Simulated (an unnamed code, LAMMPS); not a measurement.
# Structural relaxation of glassy 75Sc2O3-25SiO2 (mol %) (72 atoms), part 2 of 3

How does glassy 75Sc2O3-25SiO2 (mol %) (72 atoms) relax, and what do bonds, charges and levels look like afterwards?

unnamed code; Kohn-Sham DFT, PBE, PAW (set soft_2), plane waves.

The cell: 24 Sc, 4 Si and 44 O. The quench rate of 5 K/ps far exceeds what a furnace or splat quench reaches. The network of bonds at the start is that of the classical potential that made the cell. Sampling is at Γ alone, for a cell whose shortest periodic width is 10 Å.

So far. Step 3 (Single point at the start): Neighbours are counted within 2.76 Å (O-Sc), 2.12 Å (O-Si).

## (4) Relaxation

With the cell held, the atoms are moved downhill towards a nearby minimum.

File input.yaml:

```yaml
crystal:
  lattice:
    - [9.73579, 0.0, 0.0]
    - [0.0, 9.73579, 0.0]
    - [0.0, 0.0, 9.73579]
  atoms:
    [... the 72 atom lines of step 3 ...]
kpoints:
  mp_grid: { grid: [1, 1, 1] }
hamiltonian:
  xc: pbe
scf:
  occupations: { method: fixed }
output:
  forces: true
relax:
  f_tol: 0.05
  max_steps: 200
```

Run with:

```console
$ dft run input.yaml --threads 4 --pin off --max-ram 8192MiB --backend cpu --events-out ev --progress --plain --runs-dir out
```

Numbers of over 12 decimals in the logs are rounded to 6 here.

What it wrote:

```text
[...]
Crystal: 72 atoms, lattice volume = 922.813 Å³
Basis set: ecut = 420 eV, 17941 PW (Γ), exchange–correlation on 144×144×144 points (8 copies of the dense FFT grid, shifted against one another)
Bands: 344, of which v1, the nominal top of the filled ones, is band 272 counted from 1 (271 counted from 0)
Symmetry: 1 space group operations
[...]
k-points: 1
[...]
SCF iter   1: F=—  HF=-78893.016591 eV  |F-HF|=—  |Δ(HF+E_count)|=         —  Δρ=3.11e-3  dr2=1.14e-1  ethr=1.77e-3  ⟨swp⟩=4.0  Hψ=1055  notcnv=0  defer=69
[...]
SCF iter   6: F=-78893.005466 eV  HF=-78893.005454 eV  |F-HF|=1.25e-5  |Δ(HF+E_count)|=   1.81e-5  Δρ=5.34e-5  dr2=2.55e-5  ethr=1.15e-8  ⟨swp⟩=2.0  Hψ=1052  notcnv=0
SCF 1 converged in 6 iterations: F = -78893.005466 eV  dr2 = 2.55e-5
[...]
relax step   1: F+E_penalty+E_count = -78893.00546600 eV  Δ(F+E_penalty+E_count) = +0.000e0 eV  max|allowed force component| = 4.776e0 eV/Å  Δτ_max = 0.0000 Å  (6 SCF iters, dr2 threshold 6.25e-5 eV, accepted)
[...]
relax step   2: F+E_penalty+E_count = -78896.06684614 eV  Δ(F+E_penalty+E_count) = -3.061e0 eV  max|allowed force component| = 2.777e0 eV/Å  Δτ_max = 0.1986 Å  (7 SCF iters, dr2 threshold 1.00e-4 eV, accepted)
[...]
relax step   3: F+E_penalty+E_count = -78897.08061366 eV  Δ(F+E_penalty+E_count) = -1.014e0 eV  max|allowed force component| = 1.293e0 eV/Å  Δτ_max = 0.1616 Å  (7 SCF iters, dr2 threshold 1.00e-4 eV, accepted)
relax step   4: F+E_penalty+E_count = -78897.56953880 eV  Δ(F+E_penalty+E_count) = -4.889e-1 eV  max|allowed force component| = 5.068e-1 eV/Å  Δτ_max = 0.2000 Å  (7 SCF iters, dr2 threshold 1.00e-4 eV, accepted)
relax step   5: F+E_penalty+E_count = -78897.69836440 eV  Δ(F+E_penalty+E_count) = -1.288e-1 eV  max|allowed force component| = 4.032e-1 eV/Å  Δτ_max = 0.2000 Å  (7 SCF iters, dr2 threshold 3.95e-5 eV, accepted)
relax step   6: F+E_penalty+E_count = -78897.72340761 eV  Δ(F+E_penalty+E_count) = -2.504e-2 eV  max|allowed force component| = 2.875e-1 eV/Å  Δτ_max = 0.1000 Å  (7 SCF iters, dr2 threshold 2.50e-5 eV, accepted)
relax step   7: F+E_penalty+E_count = -78897.76079030 eV  Δ(F+E_penalty+E_count) = -3.738e-2 eV  max|allowed force component| = 3.631e-2 eV/Å  Δτ_max = 0.0700 Å  (6 SCF iters, dr2 threshold 4.20e-5 eV, accepted)
[...]
relax step   8: F+E_penalty+E_count = -78897.76079774 eV  Δ(F+E_penalty+E_count) = -7.444e-6 eV  max|allowed force component| = 3.646e-2 eV/Å  Δτ_max = 0.0000 Å  (5 SCF iters, accepted)
SCF converged after 5 iterations
Free energy (F): -78897.760798 eV
[...]
Internal energy: -78897.760798 eV  (E = F + TS)
E sigma→0 (E₀):  -78897.760798 eV
Fermi energy:    6.894199 eV
[...]
--- Forces (eV/Å), atoms counted from 1 ---
  atom   1  Sc     0.00065021    -0.02269666     0.01289618
  atom   2  Sc     0.01541058    -0.03646539     0.00122899
  atom   3  Sc     0.00110880    -0.00435046    -0.00078942
  atom   4  Sc     0.01090302    -0.00600362     0.01626663
  atom   5  Sc     0.00720720    -0.00749766     0.01225410
  atom   6  Sc    -0.00212870     0.00693674     0.00004463
  atom   7  Sc     0.01731925     0.01150959     0.00664737
  atom   8  Sc    -0.00854280    -0.01119278     0.03004082
  atom   9  Sc    -0.00480024     0.02038282    -0.01311855
  atom  10  Sc    -0.01606467     0.00081667     0.00595375
  atom  11  Sc    -0.02032705    -0.01588907    -0.00536024
  atom  12  Sc    -0.01967287     0.01410198     0.00229769
  atom  13  Sc     0.02715593    -0.00555495     0.02455550
  atom  14  Sc     0.00108635    -0.00891634    -0.01199174
[...]
atom  71  O      0.00578959     0.00704401    -0.00176274
  atom  72  O      0.01336658    -0.00102680    -0.01396141
  max |Σ_I F_I| component: 1.29e-4 eV/Å
--- Relaxed structure (8 steps of the walk, 8 accepted, 0 SCFs on fresh bases) ---
  F+E_penalty+E_count = -78897.76079774 eV   max|allowed force component| = 3.646e-2 eV/Å
  atoms:
    - { symbol: Sc, position: [0.302143, 0.625301, 0.130510] }
    - { symbol: Sc, position: [0.840858, 0.949576, 0.984733] }
    - { symbol: Sc, position: [0.838077, 0.675108, 0.430076] }
    - { symbol: Sc, position: [0.043015, 0.197211, 0.045289] }
[...]
- { symbol: O, position: [0.449136, 0.104644, 0.264616] }
```

Elapsed: 57 s, on 4 threads of Arm Neoverse V1, shared host; peak memory 1.2 GiB; 3.5 min of CPU time.

The steps of the relaxation:

```
step  energy less that of the first step (eV)  largest force component (eV/Å)
   1                                   0.0000                          4.7757
   2                                  -3.0614                          2.7765
   3                                  -4.0751                          1.2927
   4                                  -4.5641                          0.5068
   5                                  -4.6929                          0.4032
   6                                  -4.7179                          0.2875
   7                                  -4.7553                          0.0363
   8                                  -4.7553                          0.0365
```

The atoms that moved most (Å):

```
atom      dx      dy      dz  length
 O37  -0.004  -0.121   0.723   0.733
 O65   0.135   0.428   0.103   0.460
 O71  -0.157   0.057   0.345   0.383
 Sc1   0.265  -0.005  -0.175   0.317
 O48   0.256   0.049  -0.155   0.303
 O49  -0.022  -0.236  -0.162   0.287
 O42  -0.024   0.273   0.071   0.283
 Sc6  -0.115   0.170  -0.185   0.276
```

The relaxation changed the energy by -66.0 meV/atom, and atoms moved by 0.21 Å r.m.s., 0.73 Å at most.

## (5) Structure statistics after relaxation

Bonds before and after, by the cutoffs listed below:

```
pair  bonds before  bonds after  mean before (Å)  mean after (Å)  spread before (Å)  spread after (Å)
O-Sc           132          135            2.149           2.145              0.125             0.139
O-Si            16           16            1.615           1.652              0.067             0.024
```

Density 3.41 g/cm³, 12.82 Å³ an atom.

Pair distribution functions g(r), in bins of 0.2 Å:

```
r (Å)  total   O-O  O-Sc   O-Si  Sc-Sc  Sc-Si  Si-Si
 1.50   0.06  0.00  0.00   0.84   0.00   0.00   0.00
 1.70   0.79  0.00  0.00  11.50   0.00   0.00   0.00
 1.90   0.52  0.00  1.26   0.00   0.00   0.00   0.00
 2.10   2.76  0.00  6.79   0.00   0.00   0.00   0.00
 2.30   0.75  0.00  1.85   0.00   0.00   0.00   0.00
 2.50   0.33  0.58  0.28   0.00   0.00   0.00   0.00
 2.70   1.06  2.67  0.14   0.00   0.00   0.00   0.00
 2.90   0.76  1.86  0.04   0.00   0.14   0.88   0.00
 3.10   1.00  1.84  0.15   0.22   1.98   0.42   0.00
 3.30   1.27  1.47  0.42   0.96   2.56   5.25   0.00
 3.50   1.13  0.96  0.69   1.37   2.62   2.83   0.00
 3.70   1.08  0.70  1.09   1.65   2.16   0.57   0.00
 3.90   0.94  0.65  1.23   0.69   1.08   0.50   2.98
 4.10   0.88  0.74  1.01   1.48   0.84   0.00   0.00
 4.30   0.95  0.88  1.08   1.49   0.42   0.62   2.46
 4.50   1.18  0.58  1.87   1.35   0.51   1.52   0.00
 4.70   1.07  0.79  1.50   1.33   0.46   0.69   0.00
```

Bonds by pair of elements; cutoffs follow the first minimum of g(r), held within bounds set by covalent radii, and pairs that aren't listed don't count as bonded:

```
pair A-B  cutoff (Å)  bonds  mean length (Å)  spread (Å)  shortest (Å)  B about A  A about B
    O-Sc        2.76    135             2.15       0.139          1.93       3.07       5.62
    O-Si        2.08     16             1.65       0.024          1.60      0.364          4
```

How many atoms have how many bonded neighbours:

```
element  mean  2   3   4  5   6  7
      O  3.43  1  24  18  1   0  0
     Sc  5.62  0   0   1  9  12  2
     Si     4  0   0   4  0   0  0
```

Bond angles, per cent of each kind in bins of 5°:

```
angle (°)  O-Sc-O  Sc-O-Sc  Sc-O-Si  O-Si-O
    60–65     0.3      0.0      0.0     0.0
    65–70     1.6      0.0      0.0     0.0
    70–75     4.7      0.0      0.0     0.0
    75–80    11.9      0.6      0.0     0.0
    80–85    11.9      0.6      0.0     0.0
    85–90     8.8      5.0      0.0     0.0
    90–95     8.5     12.6      6.2     0.0
   95–100    10.1     20.1      3.1    12.5
  100–105     6.9     11.3      6.2    12.5
  105–110     4.7      8.8      0.0    25.0
  110–115     3.1      6.9      6.2    41.7
  115–120     3.1      5.0     12.5     4.2
  120–125     1.6      8.2     18.8     4.2
  125–130     2.8      4.4     12.5     0.0
  130–135     0.9      7.5     12.5     0.0
  135–140     2.5      1.9      9.4     0.0
  140–145     1.6      1.9      3.1     0.0
  145–150     1.3      1.3      6.2     0.0
  150–155     2.8      1.3      0.0     0.0
  155–160     3.1      1.3      0.0     0.0
  160–165     3.1      0.6      0.0     0.0
  165–170     1.9      0.6      0.0     0.0
  170–175     1.9      0.0      0.0     0.0
  175–180     0.6      0.0      3.1     0.0
```

Bond angles (no mean is given where the spread exceeds 20°):

```
  angle  count  mean (°)  spread (°)
 O-Sc-O    318         -           -
Sc-O-Sc    159       110        17.9
Sc-O-Si     32       124          17
 O-Si-O     24       109         5.9
```

Bond length by coordination (bonds to H left out):

```
element  coordination  atoms  mean bond length (Å)
      O             2      1                  1.80
      O             3     24                  2.02
      O             4     18                  2.17
      O             5      1                  2.25
     Sc             4      1                  2.04
     Sc             5      9                  2.09
     Sc             6     12                  2.16
     Sc             7      2                  2.25
```

First main peaks of g(r), for some of the pairs, lie near 2.8 Å (O-O), 2.1 Å (O-Sc), 1.6 Å (O-Si) and 3.3 Å (Sc-Si). By these cutoffs 55 % of O atoms have 3, 50 % of Sc atoms have 6 and all Si atoms have 4 bonded neighbours.

[end of part 2 of 3]

[Logs are printed without paths, hosts, clocks, repeated set-up lines and the standing remarks that a program may print on its own settings, such as how far it seeks lower states.]

[Hosts, paths, dates, database ids (printed as entryN), source tags and the programs' standing remarks are cut or masked in the printed files.]
